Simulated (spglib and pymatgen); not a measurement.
Space group Cmcm (No. 63); a = 4.2708 Å, b = 16.6131 Å, c = 4.2129 Å, α = 90.00°, β = 90.00°, γ = 90.00°

| atom | site | symmetry | x | y | z |
|---|---|---|---|---|---|
| Pr | 4c | m2m | 0.0000 | 0.1089 | 0.2500 |
| Co | 4c | m2m | 0.0000 | 0.3167 | 0.2500 |
| Ge | 4c | m2m | 0.0000 | 0.4540 | 0.2500 |
| Ge | 4c | m2m | 0.0000 | 0.2502 | 0.7500 |

Task: Decompose the zone-centre vibrations into irreducible representations and say which are IR or Raman active.

Result: Point group mmm, 8 atoms in the primitive cell, 24 modes. Γ = 4Ag + 4B1g + 4B3g + 4B1u + 4B2u + 4B3u. Acoustic: B1u + B2u + B3u. IR active: 3B1u + 3B2u + 3B3u. Raman active: 4Ag + 4B1g + 4B3g. Silent: none. (Labels as in phonopy's character tables, standard setting.)

The structure is the DFT-relaxed one (GGA, GGA+U or r2SCAN) of Materials Project entry mp-1079064. Worked out with spglib and pymatgen to 0.01 Å.
